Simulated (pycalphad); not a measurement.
# Phase fractions of Zn-0.8069Cu (wt.%)

Source of the numbers: pycalphad with the COST 507 light-alloy database (1999); pressure 1 atm. The data set is of 1999 and partly superseded. Amounts are mole fractions of atoms. Kinetics are ignored, which matters at the lower temperatures.

| T (°C) | LIQUID | HCP_ZN | HCP_A3 |
|---|---|---|---|
| 257 | - | 1.000 | - |
| 237 | - | 0.998 | 0.002 |
| 217 | - | 0.990 | 0.010 |
| 197 | - | 0.983 | 0.017 |
| 177 | - | 0.977 | 0.023 |
| 157 | - | 0.972 | 0.028 |
| 137 | - | 0.967 | 0.033 |
| 117 | - | 0.963 | 0.037 |
| 97 | - | 0.959 | 0.041 |
| 77 | - | 0.956 | 0.044 |
| 57 | - | 0.954 | 0.046 |
| 37 | - | 0.952 | 0.048 |

HCP_A3 is hcp; HCP_ZN is hcp (Zn). In Cu-Zn the hcp model also describes the ε phase near CuZn₄.
